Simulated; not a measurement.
# CaHSCl: complex band structure, part 2 of 2

Aim: relax a made-up compound, CaHSCl, and see how good a tunnel barrier it would be. It is built by putting S for O in the CaHClO structure of space group P6_3mc, with the volume rescaled by atomic radii. The parent structure comes from the Materials Project.

r2SCAN DFT, plane waves, PAW files (the session's first sound run).

So far, gap on path (eV): step 3 (the bulk crystal and its band edges) 4.63.

The structure was built from a prototype and need not be the compound's stable phase.

## (6) Decaying states in the gap, plane (001), k-mesh 6×6×2 (continued)

K parallel (0, 0); values up to 1.472 1/Å, a degenerate pair printed once or twice; energies at which all values exceed this have no row. Table of Im kz of the slowest decaying states by energy, zero at the highest filled level on the SCF mesh:

| energy (eV) | decay 1 (Å⁻¹) | decay 2 (Å⁻¹) | decay 3 (Å⁻¹) | decay 4 (Å⁻¹) |
| --- | --- | --- | --- | --- |
| -1.00 | 0.305 | 0.648 | 1.17 | 1.25 |
| -0.74 | 0.349 | 0.619 | 1.15 | 1.23 |
| -0.48 | 0.381 | 0.559 | 1.14 | 1.21 |
| -0.22 | 0.404 | 0.428 | 1.12 | 1.19 |
| 0.04 | 0.255 | 0.421 | 1.10 | 1.16 |
| 0.30 | 0.434 | 0.524 | 1.09 | 1.14 |
| 0.56 | 0.442 | 0.620 | 1.07 | 1.12 |
| 0.82 | 0.447 | 0.679 | 1.05 | 1.10 |
| 1.08 | 0.448 | 0.721 | 1.03 | 1.08 |
| 1.34 | 0.447 | 0.753 | 1.02 | 1.05 |
| 1.60 | 0.443 | 0.778 | 0.996 | 1.03 |
| 1.86 | 0.436 | 0.799 | 0.975 | 1.01 |
| 2.12 | 0.427 | 0.818 | 0.954 | 0.982 |
| 2.51 | 0.408 | 0.848 | 0.921 | 0.944 |
| 2.77 | 0.392 | 0.897 | 0.898 | 0.914 |
| 3.03 | 0.372 | 0.872 | 0.888 | 0.890 |
| 3.29 | 0.349 | 0.845 | 0.859 | 0.871 |
| 3.55 | 0.321 | 0.816 | 0.828 | 0.851 |
| 3.81 | 0.287 | 0.784 | 0.795 | 0.828 |
| 4.07 | 0.243 | 0.749 | 0.760 | 0.803 |
| 4.33 | 0.184 | 0.708 | 0.721 | 0.774 |
| 4.59 | 0.0746 | 0.660 | 0.678 | 0.742 |
| 4.85 | 0.598 | 0.628 | 0.706 | - |
| 5.11 | 0.500 | 0.561 | 0.662 | - |
| 5.37 | 0.274 | 0.414 | 0.607 | - |
| 5.63 | 0.476 | 0.525 | - | - |

K parallel (-0.5, 0); values up to 1.472 1/Å, a degenerate pair printed once or twice; energies at which all values exceed this have no row. Table of Im kz of the slowest decaying states by energy, zero at the highest filled level on the SCF mesh:

| energy (eV) | decay 1 (Å⁻¹) | decay 2 (Å⁻¹) | decay 3 (Å⁻¹) | decay 4 (Å⁻¹) |
| --- | --- | --- | --- | --- |
| -1.00 | 0.438 | 0.892 | 1.06 | - |
| -0.61 | 0.176 | 0.493 | 0.766 | 1.03 |
| -0.35 | 0.307 | 0.459 | 0.519 | 1.01 |
| 0.04 | 0.402 | 0.549 | 0.781 | 0.984 |
| 0.30 | 0.441 | 0.564 | 0.869 | 0.962 |
| 0.69 | 0.482 | 0.581 | 0.927 | 0.943 |
| 0.95 | 0.502 | 0.589 | 0.903 | 0.976 |
| 1.34 | 0.522 | 0.598 | 0.865 | 1.01 |
| 1.60 | 0.532 | 0.601 | 0.838 | 1.03 |
| 1.99 | 0.540 | 0.603 | 0.794 | 1.05 |
| 2.38 | 0.543 | 0.601 | 0.746 | 1.08 |
| 2.64 | 0.542 | 0.597 | 0.711 | 1.09 |
| 3.03 | 0.538 | 0.588 | 0.653 | 1.12 |
| 3.29 | 0.533 | 0.579 | 0.609 | 1.15 |
| 3.68 | 0.526 | 0.563 | 1.21 | 1.22 |
| 3.94 | 0.490 | 0.548 | 1.18 | 1.22 |
| 4.33 | 0.342 | 0.482 | 0.520 | 1.13 |
| 4.59 | 0.141 | 0.466 | 0.495 | 1.11 |
| 4.98 | 0.207 | 0.434 | 0.440 | 1.06 |
| 5.24 | 0.362 | 0.408 | 1.03 | 1.09 |
| 5.63 | 0.357 | 0.362 | 0.980 | 1.04 |

K parallel (0.5, 0); values up to 1.472 1/Å, a degenerate pair printed once or twice; energies at which all values exceed this have no row. Im kz of the slowest decaying states against energy, zero at the highest filled level on the SCF mesh:

```csv
energy (eV),decay 1 (Å⁻¹),decay 2 (Å⁻¹),decay 3 (Å⁻¹),decay 4 (Å⁻¹)
-1.000,0.438,0.892,1.06,-
-0.480,0.256,0.507,0.677,1.02
0.040,0.402,0.549,0.781,0.984
0.560,0.471,0.576,0.923,0.939
0.950,0.502,0.589,0.903,0.976
1.470,0.527,0.600,0.851,1.02
1.990,0.540,0.603,0.794,1.05
2.510,0.543,0.599,0.729,1.08
3.030,0.538,0.588,0.653,1.12
3.550,0.529,0.556,0.569,1.19
3.940,0.490,0.548,1.18,1.22
4.460,0.269,0.474,0.508,1.12
4.980,0.207,0.434,0.440,1.06
5.500,0.366,0.376,0.997,1.06
```

At the listed wavevectors the last open channel is at -0.74 eV and the next at +4.72 eV on the grid, wider than the gap, since narrow bands can fall between grid energies. At +2.38 eV, the grid energy nearest the filling level (the middle of the gap on the SCF mesh), the slowest state at the listed wavevectors decays with κ = 0.415 Å⁻¹, its amplitude falling by e over 2.4 Å; the first such run, plane (100), gave 0.366 Å⁻¹.

## (7) The same cell, other settings

This step: r2SCAN DFT, plane waves, PAW files; complex bands by layer matching along the plane's normal; changed: scf.occupations = null, scf.max_iter = 50.

This run repeats an earlier one, its twin (the complex run, plane (100)), with two settings changed (scf.occupations.method, scf.max_iter; files written aside). The setting was drawn as a possible misstep, on purpose. Where the input is shown as a difference, that is against the step before, not the twin.

The input, input.yaml:

```yaml
crystal:
  lattice:
    - [4.240761281, 0.0, 0.0]
    - [0.0, 12.241624728, 0.0]
    - [2.12038064, 0.0, 3.672607]
  atoms:
    - { symbol: Ca, position: [0.3333333333, 0.9610477291, 0.3333333333] }
    - { symbol: Ca, position: [0.6666666667, 0.4610477291, 0.6666666667] }
    - { symbol: H, position: [0.0, 0.1777961284, 0.0] }
    - { symbol: H, position: [0.0, 0.6777961284, 0.0] }
    - { symbol: Cl, position: [0.3333333333, 0.3444648865, 0.3333333333] }
    - { symbol: Cl, position: [0.6666666667, 0.8444648865, 0.6666666667] }
    - { symbol: S, position: [0.0, 0.068490256, 0.0] }
    - { symbol: S, position: [0.0, 0.568490256, 0.0] }
kpoints:
  mp_grid: { grid: [6, 2, 6] }
scf:
  max_iter: 50
hamiltonian:
  xc: r2scan
output:
  eigenvalues: true
  transmission:
    leads: [[0, 0]]
    kpoints: [[0.0, 0.0], [-0.5, 0.0]]
    e_range: [-1.0, 5.63]
    de: 0.11
```

Command:

```console
$ dft run input.yaml --threads 2 --pin off --max-ram 4096MiB --backend cpu --events-out ev --progress --plain --runs-dir out
```

Wall time 0.02 s (2 threads of Arm Neoverse V2, shared host); peak memory 0.023 GiB.

The run ended with an error.

The program's message: “Error: YAML parse error: `scf.occupations.method` is required: fixed only where the cell keeps a band gap throughout the run, explicit beside scf.occupations.values (under evaluate: without them), els …”

The change that led to it: scf.occupations = null.

## (8) What came out

* band gap: 4.63 eV
* least decay constant at mid-gap, normal to (100): 0.366 Å⁻¹
* least decay constant at mid-gap, normal to (001): 0.415 Å⁻¹
* least decay constant on a mesh, normal to (100): 0.366 Å⁻¹

What this shows: With r2SCAN, the slowest decay at the wavevectors tried is κ = 0.366 Å⁻¹, normal to (100). Through such a film the transmission near mid-gap falls as exp(−2κd), a factor of ten every 3.1 Å. The directions tried decay at nearly the same rate. A free electron under a barrier of half the gap would need a mass of 0.22 mₑ to decay at this rate. The compound is made up by substitution; its stability against other phases and against distortions of the cell's symmetry was not tested. r2SCAN still narrows gaps, if less than LDA and GGA do, so real decay constants are likely larger.

[Logs are printed without paths, hosts, clocks, repeated set-up lines and the standing remarks that a program may print on its own settings, such as how far it seeks lower states.]

[Hosts, paths, dates, database ids (printed as entryN), source tags and the programs' standing remarks are cut or masked in the printed files.]

[New means built here by substitution; the compound itself may be known and measured.]
